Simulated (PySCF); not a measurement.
Gas-phase reaction: 4 CH3GeH3 ⇌ 4 GeH4 + C4H8 (cis-2-butene)

Computed with PySCF and rigid-rotor harmonic-oscillator thermochemistry at 1 bar. † marks an energy on the PBE0/def2-TZVP geometry and frequencies; other levels use their own. CCSD(T) freezes the core. 6-31G* has spherical d functions here. All species are closed-shell singlets. B3LYP is the form with VWN-RPA correlation. Ge: all electrons, no relativistic terms. CCSD(T) isn't extrapolated to the basis-set limit.

B3LYP/6-31G* gives ΔH°(298 K) = 146 kJ.

### Question
What do HF/def2-TZVP†, CCSD(T)/def2-SVP†, PBE/def2-TZVP† give?

### Answer
HF/def2-TZVP†: 145 kJ; CCSD(T)/def2-SVP†: 134 kJ; PBE/def2-TZVP†: 167 kJ. For scale, ΔH°(298 K) is 146 kJ at this level, 176 kJ at ωB97M-V/def2-TZVP†, and runs from 51 to 202 kJ over the 19 levels computed († marks an energy on the PBE0/def2-TZVP geometry).
